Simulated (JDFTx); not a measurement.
An input for JDFTx (a modified build) (Co(0001), linear PCM (GLSSA13), water, 1 M NaF; bohr, hartree) and the course of its log:

```
lattice \
  4.6714031502 2.3357015656 0.0000000000 \
  0.0000000000 4.0455537878 0.0000000000 \
  0.0000000000 0.0000000000 41.5739747418
coords-type Lattice
ion Co 0.6666666668 0.6666666668 -0.1370843180 0
ion Co 0.0000000002 0.0000000002 -0.0456947730 0
ion Co 0.6666666668 0.6666666668 0.0456947730 0
ion Co 0.0000000002 0.0000000002 0.1370843180 0
ion-species pseudo/co_pbe_v1.2.upf
elec-cutoff 20 130
elec-ex-corr gga-PBE
coulomb-interaction Slab 001
coulomb-truncation-embed 0 0 0
kpoint-folding 12 12 1
elec-smearing Fermi 0.004
elec-n-bands 48
spintype z-spin
elec-initial-magnetization 6.8 no
initial-magnetic-moments Co 1.7 1.7 1.7 1.7
electronic-scf nIterations 100 energyDiffThreshold 1e-08 mixFraction 0.3
fluid LinearPCM
pcm-variant GLSSA13
fluid-solvent H2O
fluid-cation Na+ 1
fluid-anion F- 1
fluid-minimize nIterations 400 knormThreshold 1e-11
wavefunction read vac.wfns
elec-initial-eigenvals vac.eigenvals
dump-name f0.$VAR
dump End State Ecomponents EigStats BandEigs Forces ElecDensity IonicPositions Fillings Kpoints Dtot FluidDebug BoundCharge FluidDensity
```

```
[one cycle in 5 is shown, and the last three; fluid-solver lines are left out]
	FillingsUpdate:  mu: -0.174225423  nElectrons: 68.000000  magneticMoment: [ Abs: 7.56882  Tot: +6.85953 ]
SCF: Cycle:  0   F: -594.751661044246362   dF: -3.150e-07   |Residual|: 1.318e-03   |deigs|: 3.707e-05
	FillingsUpdate:  mu: -0.174170189  nElectrons: 68.000000  magneticMoment: [ Abs: 7.56965  Tot: +6.85959 ]
SCF: Cycle:  5   F: -594.751666946581736   dF: -1.154e-07   |Residual|: 4.325e-05   |deigs|: 2.266e-05
	FillingsUpdate:  mu: -0.174178462  nElectrons: 68.000000  magneticMoment: [ Abs: 7.56966  Tot: +6.85967 ]
SCF: Cycle: 10   F: -594.751666942877819   dF: -5.179e-08   |Residual|: 7.092e-05   |deigs|: 2.242e-05
	FillingsUpdate:  mu: -0.174205581  nElectrons: 68.000000  magneticMoment: [ Abs: 7.56960  Tot: +6.85971 ]
SCF: Cycle: 15   F: -594.751666941039616   dF: +5.910e-09   |Residual|: 7.863e-05   |deigs|: 1.958e-05
	FillingsUpdate:  mu: -0.174208411  nElectrons: 68.000000  magneticMoment: [ Abs: 7.56959  Tot: +6.85972 ]
SCF: Cycle: 20   F: -594.751666951937409   dF: +6.350e-09   |Residual|: 6.479e-05   |deigs|: 3.199e-05
	FillingsUpdate:  mu: -0.174211201  nElectrons: 68.000000  magneticMoment: [ Abs: 7.56958  Tot: +6.85971 ]
SCF: Cycle: 25   F: -594.751666954408165   dF: -8.468e-09   |Residual|: 5.025e-05   |deigs|: 1.984e-05
	FillingsUpdate:  mu: -0.174203093  nElectrons: 68.000000  magneticMoment: [ Abs: 7.56958  Tot: +6.85971 ]
SCF: Cycle: 30   F: -594.751666941674102   dF: +1.579e-08   |Residual|: 6.700e-05   |deigs|: 3.937e-06
	FillingsUpdate:  mu: -0.174166414  nElectrons: 68.000000  magneticMoment: [ Abs: 7.56958  Tot: +6.85970 ]
SCF: Cycle: 35   F: -594.751666911605980   dF: +1.322e-08   |Residual|: 8.778e-05   |deigs|: 3.991e-05
	FillingsUpdate:  mu: -0.174205521  nElectrons: 68.000000  magneticMoment: [ Abs: 7.56958  Tot: +6.85970 ]
SCF: Cycle: 40   F: -594.751666959890485   dF: -3.728e-09   |Residual|: 6.392e-06   |deigs|: 1.181e-05
	FillingsUpdate:  mu: -0.174194816  nElectrons: 68.000000  magneticMoment: [ Abs: 7.56958  Tot: +6.85970 ]
SCF: Cycle: 45   F: -594.751666958246233   dF: -5.793e-08   |Residual|: 1.209e-05   |deigs|: 1.487e-05
	FillingsUpdate:  mu: -0.174204077  nElectrons: 68.000000  magneticMoment: [ Abs: 7.56958  Tot: +6.85970 ]
SCF: Cycle: 50   F: -594.751666941426947   dF: +1.390e-08   |Residual|: 6.725e-05   |deigs|: 6.268e-06
	FillingsUpdate:  mu: -0.174185277  nElectrons: 68.000000  magneticMoment: [ Abs: 7.56958  Tot: +6.85970 ]
SCF: Cycle: 55   F: -594.751666922333243   dF: +3.514e-08   |Residual|: 7.795e-05   |deigs|: 1.321e-05
	FillingsUpdate:  mu: -0.174207268  nElectrons: 68.000000  magneticMoment: [ Abs: 7.56958  Tot: +6.85970 ]
SCF: Cycle: 60   F: -594.751666958974511   dF: -4.536e-09   |Residual|: 1.853e-05   |deigs|: 1.549e-05
	FillingsUpdate:  mu: -0.174186000  nElectrons: 68.000000  magneticMoment: [ Abs: 7.56958  Tot: +6.85970 ]
SCF: Cycle: 65   F: -594.751666859491934   dF: +9.898e-08   |Residual|: 1.492e-04   |deigs|: 2.352e-05
	FillingsUpdate:  mu: -0.174191993  nElectrons: 68.000000  magneticMoment: [ Abs: 7.56958  Tot: +6.85970 ]
SCF: Cycle: 70   F: -594.751666955182259   dF: -4.178e-08   |Residual|: 2.364e-05   |deigs|: 2.431e-05
	FillingsUpdate:  mu: -0.174204681  nElectrons: 68.000000  magneticMoment: [ Abs: 7.56958  Tot: +6.85970 ]
SCF: Cycle: 75   F: -594.751666959044542   dF: -2.546e-09   |Residual|: 2.038e-05   |deigs|: 1.176e-05
	FillingsUpdate:  mu: -0.174207583  nElectrons: 68.000000  magneticMoment: [ Abs: 7.56958  Tot: +6.85970 ]
SCF: Cycle: 80   F: -594.751666925398013   dF: +2.855e-08   |Residual|: 8.508e-05   |deigs|: 2.520e-06
	FillingsUpdate:  mu: -0.174163479  nElectrons: 68.000000  magneticMoment: [ Abs: 7.56958  Tot: +6.85970 ]
SCF: Cycle: 85   F: -594.751666904712806   dF: +2.055e-08   |Residual|: 9.395e-05   |deigs|: 4.397e-05
	FillingsUpdate:  mu: -0.174192509  nElectrons: 68.000000  magneticMoment: [ Abs: 7.56958  Tot: +6.85970 ]
SCF: Cycle: 90   F: -594.751666956910753   dF: -1.672e-08   |Residual|: 1.641e-05   |deigs|: 1.019e-05
	FillingsUpdate:  mu: -0.174201927  nElectrons: 68.000000  magneticMoment: [ Abs: 7.56958  Tot: +6.85970 ]
SCF: Cycle: 95   F: -594.751666959655722   dF: -1.894e-09   |Residual|: 1.144e-05   |deigs|: 8.855e-06
	FillingsUpdate:  mu: -0.174192919  nElectrons: 68.000000  magneticMoment: [ Abs: 7.56958  Tot: +6.85970 ]
SCF: Cycle: 97   F: -594.751666954074153   dF: -6.467e-08   |Residual|: 2.781e-05   |deigs|: 2.003e-06
	FillingsUpdate:  mu: -0.174206807  nElectrons: 68.000000  magneticMoment: [ Abs: 7.56958  Tot: +6.85970 ]
SCF: Cycle: 98   F: -594.751666953683070   dF: +3.911e-10   |Residual|: 4.887e-05   |deigs|: 1.343e-05
	FillingsUpdate:  mu: -0.174207376  nElectrons: 68.000000  magneticMoment: [ Abs: 7.56958  Tot: +6.85970 ]
SCF: Cycle: 99   F: -594.751666931574391   dF: +2.211e-08   |Residual|: 7.375e-05   |deigs|: 2.525e-06
SCF: None of the convergence criteria satisfied after 100 iterations.
IonicMinimize: Iter:   0  F: -594.751666931574391  |grad|_K:  0.000e+00
IonicMinimize: Converged (|grad|_K<1.000000e-04).
```

This run gave no converged result. The loop ran out of cycles short of its threshold. It has stalled and not diverged: the last ten energies span 7e-08 Ha, so the total is near its end, but levels, forces and charges aren't shown converged.
